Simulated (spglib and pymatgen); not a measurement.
Space group Fm-3m (No. 225); a = 10.5074 Å, b = 10.5074 Å, c = 10.5074 Å, α = 90.00°, β = 90.00°, γ = 90.00°

```
atom  site  symmetry       x       y       z
----  ----  --------  ------  ------  ------
Rb      8c      -43m  0.2500  0.2500  0.2500
Cu      4b      m-3m  0.5000  0.5000  0.5000
Bi      4a      m-3m  0.0000  0.0000  0.0000
Cl     24e      4m.m  0.0000  0.0000  0.2604
```

Generate every atomic position in the conventional cell.

40 atoms, in fractional coordinates:

```
atom       x       y       z
----  ------  ------  ------
Rb    0.2500  0.2500  0.2500
Rb    0.2500  0.2500  0.7500
Rb    0.2500  0.7500  0.2500
Rb    0.2500  0.7500  0.7500
Rb    0.7500  0.2500  0.2500
Rb    0.7500  0.2500  0.7500
Rb    0.7500  0.7500  0.2500
Rb    0.7500  0.7500  0.7500
Cu    0.0000  0.0000  0.5000
Cu    0.0000  0.5000  0.0000
Cu    0.5000  0.0000  0.0000
Cu    0.5000  0.5000  0.5000
Bi    0.0000  0.0000  0.0000
Bi    0.0000  0.5000  0.5000
Bi    0.5000  0.0000  0.5000
Bi    0.5000  0.5000  0.0000
Cl    0.0000  0.0000  0.2604
Cl    0.0000  0.0000  0.7396
Cl    0.0000  0.2396  0.5000
Cl    0.0000  0.2604  0.0000
Cl    0.0000  0.5000  0.2396
Cl    0.0000  0.5000  0.7604
Cl    0.0000  0.7396  0.0000
Cl    0.0000  0.7604  0.5000
Cl    0.2396  0.0000  0.5000
Cl    0.2396  0.5000  0.0000
Cl    0.2604  0.0000  0.0000
Cl    0.2604  0.5000  0.5000
Cl    0.5000  0.0000  0.2396
Cl    0.5000  0.0000  0.7604
Cl    0.5000  0.2396  0.0000
Cl    0.5000  0.2604  0.5000
Cl    0.5000  0.5000  0.2604
Cl    0.5000  0.5000  0.7396
Cl    0.5000  0.7396  0.5000
Cl    0.5000  0.7604  0.0000
Cl    0.7396  0.0000  0.0000
Cl    0.7396  0.5000  0.5000
Cl    0.7604  0.0000  0.5000
Cl    0.7604  0.5000  0.0000
```

The structure is the DFT-relaxed one (GGA, GGA+U or r2SCAN) of Materials Project entry mp-1110690. Analysis: spglib and pymatgen, 0.01 Å.
